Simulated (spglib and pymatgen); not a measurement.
**La$_{3}$Se$_{4}$ in I-43d**

Space group I-43d (No. 220); a = b = c = 9.095 Å, α = β = γ = 90.00°

```tsv
atom	site	symmetry	x	y	z
La	12b	-4..	0.1250	0.5000	0.2500
Se	16c	.3.	0.1754	0.1754	0.1754
```

The cell is strained by +3 % along [110]; perpendicular directions and fractional coordinates are kept.

Problem. What space group results, and how do the sites split?

Solution. Orthorhombic, point group mm2 (order 4, from 24), Pearson symbol oF56. Sites in one of the equivalent settings:

Space group Fdd2 (No. 43); a = 12.863 Å, b = 13.249 Å, c = 9.095 Å, α = β = γ = 90.00°

| atom | site | symmetry | x | y | z |
|---|---|---|---|---|---|
| La | 16b | 1 | 0.1875 | 0.0625 | 0.5000 |
| La | 8a | ..2 | 0.2500 | 0.2500 | 0.1250 |
| Se | 16b | 1 | 0.1250 | 0.0504 | 0.1754 |
| Se | 16b | 1 | 0.0504 | 0.3750 | 0.0746 |

The structure is the DFT-relaxed one (GGA, GGA+U or r2SCAN) of Materials Project entry mp-491. (spglib and pymatgen; tolerance 0.01 Å.)
